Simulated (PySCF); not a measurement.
Gas-phase reaction: GaH₃ + 3 F → GaF₃ + 3 H

Energies from PySCF, thermal terms from the rigid-rotor harmonic-oscillator model, ideal gas at 1 bar. † marks an energy on the PBE0/def2-TZVP geometry and frequencies. CCSD(T) freezes the core. Open shells (unrestricted): F (multiplicity 2, electronic degeneracy 6), H (multiplicity 2); the rest are closed-shell singlets. Spin-orbit splitting is ignored; it lowers the true energy and changes the entropy of F. Ga: all electrons, no relativistic terms. GaH₃: computed as isolated molecules; such fragments, hydroxides, amides, oligomers or adducts are transient or little studied in the gas. CCSD(T) isn't extrapolated to the basis-set limit; its ΔH°(298 K) is -567.7 kJ in def2-SVP and -589.0 kJ in def2-TZVPP. The harmonic model lacks anharmonicity and excited electronic states, which grow with temperature; levels with a mode under 35 cm⁻¹ are left out.

| level | ΔE electronic, kJ | ΔH°(298 K), kJ | ΔS°(298 K), J/K | ΔG°(800 K), kJ |
|---|---|---|---|---|
| BLYP/def2-TZVP† | -589 | -617 | -63 | -573 |
| CCSD(T)/def2-SVP† | -540 | -568 | -63 | -524 |
| PBE0/def2-SVP† | -569 | -597 | -63 | -553 |
| r2SCAN/def2-TZVP† | -587 | -615 | -63 | -571 |
| ωB97M-V/def2-TZVP† | -568 | -596 | -63 | -552 |
ΔH° is lowest at BLYP/def2-TZVP† and highest at CCSD(T)/def2-SVP†. No reference value is set beside these.
